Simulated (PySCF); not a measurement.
Gas-phase reaction: 2 SiH₂(NH₂)₂ + 4 H + trisilylamine → 5 H₃SiNH₂

Energies from PySCF, thermal terms from the rigid-rotor harmonic-oscillator model, ideal gas at 1 bar. † marks an energy on the PBE0/def2-TZVP geometry and frequencies; other levels use their own. 6-31G* has spherical d functions here. Open shells (unrestricted): H (multiplicity 2); the rest are closed-shell singlets. B3LYP is the form with VWN-RPA correlation. No R ln 2 is added for the mirror-image form of SiH₂(NH₂)₂. SiH₂(NH₂)₂, H₃SiNH₂: computed as isolated molecules; such fragments, hydroxides, amides, oligomers or adducts are transient or little studied in the gas. The harmonic model lacks anharmonicity and excited electronic states, which grow with temperature; levels with a mode under 35 cm⁻¹ are left out. Internal rotation in SiH₂(NH₂)₂, trisilylamine, H₃SiNH₂ is treated as a harmonic vibration of one conformer, which makes the entropy rough.

ΔH° and ΔS° at 298 K: B3LYP/6-31G* -766 kJ, -90 J/K; HF/6-31G* -546 kJ, -73 J/K; HF/def2-TZVP† -555 kJ, -83 J/K; PBE/def2-SVP -718 kJ, -100 J/K.

Question: With the heat capacities included, give log10 K (1 bar) at 500, 800, 1600, 1800, 2500 K from B3LYP/6-31G*, HF/6-31G*, HF/def2-TZVP†, PBE/def2-SVP.

Answer: 
```tsv
T (K)	B3LYP/6-31G*	HF/6-31G*	HF/def2-TZVP†	PBE/def2-SVP
500	75.0	52.8	53.3	69.5
800	44.1	30.7	30.7	40.5
1600	17.7	11.4	11.2	15.7
1800	14.7	9.2	9.0	12.8
2500	7.9	4.2	3.9	6.4
```
